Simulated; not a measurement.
Potential energy curve for NaH, singlet.

Level of theory: the program with full CI/aug-cc-pVDZ, frozen core.

Q: Relative to R = 1.92 Å, what are the energies at R = 1.42, 2.59, 3.10, 5.68 Å?

A: 24.6 kcal/mol at 1.42 Å, 11.4 kcal/mol at 2.59 Å, 23.4 kcal/mol at 3.10 Å, 42.1 kcal/mol at 5.68 Å.
